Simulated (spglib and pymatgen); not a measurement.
ErSi2 in I4₁/amd

Space group I4₁/amd, origin choice 1 (No. 141); a = 3.8752 Å, b = 3.8752 Å, c = 14.9239 Å, α = 90.00°, β = 90.00°, γ = 90.00°

```
atom  site  symmetry       x       y       z
----  ----  --------  ------  ------  ------
Er      4a      -4m2  0.0000  0.0000  0.0000
Si      8e      2mm.  0.0000  0.0000  0.4190
```

Do the factor-group analysis of the Γ-point phonons.

Point group 4/mmm, 6 atoms in the primitive cell, 18 modes. Γ = A1g + 2B1g + 3Eg + 2A2u + B2u + 3Eu. Acoustic: A2u + Eu. IR active: A2u + 2Eu. Raman active: A1g + 2B1g + 3Eg. Silent: B2u. (Labels as in phonopy's character tables, standard setting.)

Coordinates from mp-1077267 of the Materials Project (computed, not measured). Worked out with spglib and pymatgen to 0.01 Å.
